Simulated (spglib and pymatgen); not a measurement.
## TbBr$_{3}$: a form to analyse

A powder of TbBr3 is hexagonal.

Simulated powder pattern, Cu Kα, λ = 1.54184 Å (kinematic, ideal powder, no thermal factors, no anomalous dispersion; the 18 strongest lines at most, above 1 %, up to 2θ = 90°):

```csv
2θ (°),I/Imax (%)
10.23,100
17.77,39
20.55,55
31.54,93
35.99,20
36.43,38
37.51,18
39.40,26
44.84,33
45.75,12
48.24,9.5
48.42,9.5
48.59,14
53.13,8.4
55.21,16
64.98,21
76.46,13
82.15,17
```

Problem. Index the lines and give the lattice centring and cell parameters.

Solution. Centring P, a = 9.9823 Å, b = 9.9823 Å, c = 3.7595 Å, α = 90.00°, β = 90.00°, γ = 120.00°. Lines: 10.23° (1 0 -1 0), 17.77° (1 1 -2 0), 20.55° (2 0 -2 0), 31.54° (2 0 -2 1), 35.99° (2 2 -4 0), 36.43° (2 1 -3 1), 37.51° (3 1 -4 0), 39.40° (3 0 -3 1), 44.84° (3 1 -4 1), 45.75° (3 2 -5 0), 48.24° (4 1 -5 0), 48.42° (0002), 48.59° (4 0 -4 1), 53.13° (2 0 -2 2), 55.21° (3 3 -6 0), 64.98° (5 1 -6 1), 76.46° (3 3 -6 2), 82.15° (5 3 -8 1)+(7 0 -7 1). The structure behind the pattern has space group P6₃/mmc (No. 194); the lines alone need not fix it.

Coordinates from mp-863746 of the Materials Project (computed, not measured). (spglib and pymatgen; tolerance 0.01 Å.)
